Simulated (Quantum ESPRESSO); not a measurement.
Cs2RbTlCl6 (Fm-3m) under strain

```xyz
10
Lattice="0.0000 5.7469 5.7469 5.7469 0.0000 5.7469 5.7469 5.7469 0.0000" Properties=species:S:1:pos:R:3 pbc="T T T"
Cs     8.6203     8.6203     8.6203
Cs     2.8734     2.8734     2.8734
Rb     5.7469     5.7469     5.7469
Tl     0.0000     0.0000     0.0000
Cl     2.6232     5.7469     5.7469
Cl     8.8705     5.7469     5.7469
Cl     5.7469     2.6232     5.7469
Cl     5.7469     8.8705     5.7469
Cl     5.7469     5.7469     2.6232
Cl     5.7469     5.7469     8.8705
```
The cell comes from the Materials Project (a computed structure). It is Cs2RbTlCl6 in Fm-3m; whether this form has been observed was not checked. Stability against distortions was not tested.

Isotropic strain: all lattice vectors are scaled together, so the volume changes by about three times as much; fractional positions kept.

Method: field gradients by PBE PAW (JTH datasets; density from pw.x of a modified build of Quantum ESPRESSO, gradients reconstructed from it by a script), 25 Ha, k-mesh 4×4×4 through Γ. Values are those of the named site's first atom. Cores are frozen. Against all-electron runs on small test molecules, this scheme's |Vzz| missed by −3 to −9 % on Cl. Cs, Rb, Tl had no test against all-electron runs. Spin–orbit coupling is left out, a limit on Cs, Tl.

| lattice scale factor | Vzz Cl (a.u.) |
|---|---|
| 0.98 | 1.263 |
| 1 | 1.348 |
| 1.02 | 1.427 |
